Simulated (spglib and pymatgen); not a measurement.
A powder of BaO is hexagonal.

Simulated powder pattern, Fe Kα, λ = 1.93735 Å (kinematic, ideal powder, no thermal factors, no anomalous dispersion; the 18 strongest lines at most, above 1 %, up to 2θ = 90°):

| 2θ (°) | I/Imax (%) |
|---|---|
| 29.72 | 39 |
| 34.11 | 31 |
| 34.37 | 100 |
| 45.86 | 21 |
| 52.75 | 32 |
| 61.23 | 27 |
| 61.72 | 5.0 |
| 64.32 | 31 |
| 64.48 | 18 |
| 71.83 | 2.9 |
| 72.44 | 5.5 |
| 79.61 | 3.4 |
| 85.03 | 11 |
| 85.46 | 4.2 |
| 87.93 | 17 |

Problem. Index the lines and give the lattice centring and cell parameters.

Solution. Centring P, a = 4.361 Å, b = 4.361 Å, c = 6.606 Å, α = 90.00°, β = 90.00°, γ = 120.00°. Lines: 29.72° (1 0 -1 0), 34.11° (0002), 34.37° (1 0 -1 1), 45.86° (1 0 -1 2), 52.75° (1 1 -2 0), 61.23° (1 0 -1 3), 61.72° (2 0 -2 0), 64.32° (1 1 -2 2), 64.48° (2 0 -2 1), 71.83° (0004), 72.44° (2 0 -2 2), 79.61° (1 0 -1 4), 85.03° (2 0 -2 3), 85.46° (2 1 -3 0), 87.93° (2 1 -3 1). The structure behind the pattern has space group P6₃mc (No. 186); the lines alone need not fix it.

Coordinates from mp-1178514 of the Materials Project (computed, not measured). Analysis: spglib and pymatgen, 0.01 Å.
